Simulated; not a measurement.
# Quick settings and what they miss: MnNiGe (P6_3/mmc, 6 atoms in the cell)

Self-consistent single point.

```
CELL_PARAMETERS angstrom
      4.16358     0.00000     0.00000
     -2.08179     3.60577     0.00000
      0.00000     0.00000     5.41511
ATOMIC_POSITIONS crystal
  Mn 0.66667 0.33333 0.75000
  Mn 0.33333 0.66667 0.25000
  Ni 0.33333 0.66667 0.75000
  Ni 0.66667 0.33333 0.25000
  Ge 0.00000 0.00000 0.50000
  Ge 0.00000 0.00000 0.00000
```
Moments meant for the start (each program seeds them in its own way; μB, in the order of the atoms Mn Mn Ni Ni Ge Ge): 4.0 4.0 2.0 2.0 0.0 0.0.

Computed with LDA (PW92), harder PAW files (source: dft) made with PBE (plane waves).

Base settings: basis.ecutwfc = 920 eV; kpoints.mp_grid.grid = 6 6 4; hamiltonian.xc = lda; hamiltonian.pseudopotentials = {kind: paw, source: dft}; magnetization.spin_polarized = true; scf.occupations.method = cold; scf.occupations.width = 0.136 eV.

Tight run (finer mesh or higher cutoff; not a proven limit): basis.ecutwfc: 920 eV → 1290 eV; kpoints.mp_grid.grid: 6 6 4 → 9 9 6; scf.convergence.dr2_threshold: default (1e-07 eV) → 1e-09 eV. It gave Fermi level (on the code's own zero) 16.54 eV; pressure -12.84 GPa; size of the cell's spin moment 7.36 μB.

Quick runs, as changes from the base:
- A: the base itself
- B: basis.ecutwfc: 920 eV → 735 eV; kpoints.mp_grid.grid: 6 6 4 → 2 2 2; hamiltonian.xc: lda → pbesol; scf.occupations.width: 0.136 eV → 0.272 eV [PBEsol]
- C: basis.ecutwfc: 920 eV → 460 eV; kpoints.mp_grid.grid: 6 6 4 → 2 2 2; scf.occupations.width: 0.136 eV → 0.5 eV

Energies are extrapolated to zero smearing width, which holds to low order in the width alone.

Dashes: energy of B, another energy zero.

† marks runs with another functional, U, potentials or spin treatment: their distance from the tight run is not a convergence error alone.

The count of work is k-points × plane waves × bands × iterations; it is no time. 

Pressures in the table are the program's without its Pulay estimate, at a fixed set of plane waves; the tight run's value above holds the estimate.

The starting cell comes from a database of computed structures (which also holds hypothetical and non-ambient phases and stackings), without a prior relaxation at this level. Its lattice was rescaled by a random factor within 2.5 % of one. The magnetic order is the one reached from the typed start; others were not searched systematically. In the base run, with a pressure of about -13 GPa the cell is away from its equilibrium volume at this level.

```csv
run,energy less tight (meV/atom),pressure less tight (GPa),size of the net moment less tight (μB/atom),count of work / tight
A,1.2,-0.15,-0.03,0.25
B†,–,0.70,-0.07,0.036
C,2757.6,-186.57,-0.05,0.018
```

Among the runs at the tight run's level, the energy misses run from 1.2 to 2757.6 meV/atom.

Left out of this page: 2 runs of the series unsound by tests on forces, stress, charge or solver warnings; 1 run of the series outside the window shown, repeating another row's setting, or not comparable.

Keys are those of the program.
